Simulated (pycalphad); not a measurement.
An equivalent pycalphad script:

```python
from pycalphad import Database, equilibrium, calculate, variables as v
import numpy as np
db = Database('COST507.tdb')
comps = ['TI', 'AL', 'VA']
phases = ['AL11TI5', 'AL2TI', 'AL3M_D022', 'ALM_D019', 'ALTI', 'BCC_A2', 'FCC_A1', 'HCP_A3', 'LIQUID']
eq = equilibrium(db, comps, phases, {v.X('AL'): 0.0633, v.T: np.arange(2600, 499, -40), v.P: 101325, v.N: 1}, output=['HM', 'SM'])
```

Computed with pycalphad from the COST 507 light-alloy database (1999), at 1 atm. These are 1990s assessments: newer ones move some temperatures and phases. Phase fractions are per mole of atoms. Diffusion is slow at the low end, where real alloys seldom reach equilibrium.

Results at three of the temperatures:

```
T = 2320.00 K, P = 101325 Pa, N = 1 mol of atoms
G = -164451 J/mol, H = 81149 J/mol, S = 105.86 J/(mol K)  (SER reference)
chemical potentials (J/mol): Ti -160200, Al -227345
phase             fraction      x(Ti)      x(Al)
LIQUID              1.0000     0.9367     0.0633
```

```
T = 2040.00 K, P = 101325 Pa, N = 1 mol of atoms
G = -135609 J/mol, H = 68446 J/mol, S = 100.03 J/(mol K)  (SER reference)
chemical potentials (J/mol): Ti -131136, Al -201801
phase             fraction      x(Ti)      x(Al)
LIQUID              1.0000     0.9367     0.0633
```

```
T = 1960.00 K, P = 101325 Pa, N = 1 mol of atoms
G = -127692 J/mol, H = 49851 J/mol, S = 90.58 J/(mol K)  (SER reference)
chemical potentials (J/mol): Ti -123006, Al -197037
phase             fraction      x(Ti)      x(Al)
BCC_A2              1.0000     0.9367     0.0633
```

Changes of the phase set, refined by bisection:

| T (K) | phases above | phases below |
|---|---|---|
| 1963.4 | liquid | bcc + liquid |
| 1960.3 | bcc + liquid | bcc |
| 1242.6 | bcc | bcc + hcp |
| 1222.0 | bcc + hcp | hcp |

BCC_A2 is bcc.
